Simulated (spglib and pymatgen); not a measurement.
Ce(CuGe)₂ in I4/mmm

Space group I4/mmm (No. 139); a = 4.157 Å, b = 4.157 Å, c = 10.125 Å, α = 90.00°, β = 90.00°, γ = 90.00°

```
atom  site  symmetry       x       y       z
----  ----  --------  ------  ------  ------
Ce      2a     4/mmm  0.0000  0.0000  0.0000
Cu      4d      -4m2  0.0000  0.5000  0.2500
Ge      4e       4mm  0.0000  0.0000  0.3763
```

Describe the stacking of atomic layers parallel to (001) and the surface mesh of an ideal cut.

Surface mesh 4.157 Å × 4.157 Å, angle 90.0°, area 17.28 Å². The stacking repeats (up to a lateral shift) every 5.063 Å. Layers (atoms within 0.1 Å grouped), per mesh:

```tsv
layer	height (Å)	atoms	gap to next (Å)
1	0.00	Ge	1.25
2	1.25	Ce	1.25
3	2.51	Ge	1.28
4	3.78	Cu2	1.28
```

The structure is the DFT-relaxed one (GGA, GGA+U or r2SCAN) of Materials Project entry mp-20173. Worked out with spglib and pymatgen to 0.01 Å.
